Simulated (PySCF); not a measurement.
ReO3Cl, SMILES [Cl][Re](=[O])(=[O])=[O], multiplicity 1. Geometry optimised at PBE-D3(BJ)/def2-SVP. The spin state was assumed, not searched. The isomer is the one that the SMILES or the coordinates give; other isomers of the formula were not compared. The def2 effective core potentials stand for the cores of Re; spin–orbit coupling is left out.

The numbers are results of PBE-D3(BJ)/def2-SVP (PySCF), not measurements.

Harmonic wavenumbers (cm⁻¹): 177, 177, 290, 336, 336, 421, 972, 972, 998. Rotational constants (GHz): 4.074, 2.014, 2.014; symmetry number 3.

Q: Work out the zero-point energy and the ideal-gas rigid-rotor harmonic-oscillator thermochemistry at 298.15 K and 1 atm.

A: ZPE = ½ Σ hcν = ½ × 4679 cm⁻¹ = 6.69 kcal/mol. H − E(el) = 10.81 kcal/mol. Entropy in cal/(mol K): translation 42.67, rotation 25.18, vibration 9.85, total 77.71. G − E(el) = -12.36 kcal/mol. Cp = 19.21 cal/(mol K).
